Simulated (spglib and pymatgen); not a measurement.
Space group Imma (No. 74); a = 7.2572 Å, b = 7.3018 Å, c = 10.2355 Å, α = β = γ = 90.00°

```tsv
atom	site	symmetry	x	y	z
Gd	4c	.2/m.	0.2500	0.2500	0.2500
Gd	4a	2/m..	0.0000	0.0000	0.0000
Cr	4d	.2/m.	0.2500	0.2500	0.7500
Sb	4b	2/m..	0.0000	0.0000	0.5000
O	4e	mm2	0.0000	0.7500	0.1639
O	4e	mm2	0.0000	0.2500	0.4211
O	16j	1	0.2019	0.0408	0.6257
O	4e	mm2	0.0000	0.2500	0.1275
```

Task: Decompose the zone-centre vibrations into irreducible representations and say which are IR or Raman active.

Result: Point group mmm, 22 atoms in the primitive cell, 66 modes. Γ = 6Ag + 3B1g + 6B2g + 6B3g + 7Au + 14B1u + 12B2u + 12B3u. Acoustic: B1u + B2u + B3u. IR active: 13B1u + 11B2u + 11B3u. Raman active: 6Ag + 3B1g + 6B2g + 6B3g. Silent: 7Au. (Labels as in phonopy's character tables, standard setting.)

Coordinates from mp-1224730 of the Materials Project (computed, not measured). Worked out with spglib and pymatgen to 0.01 Å.
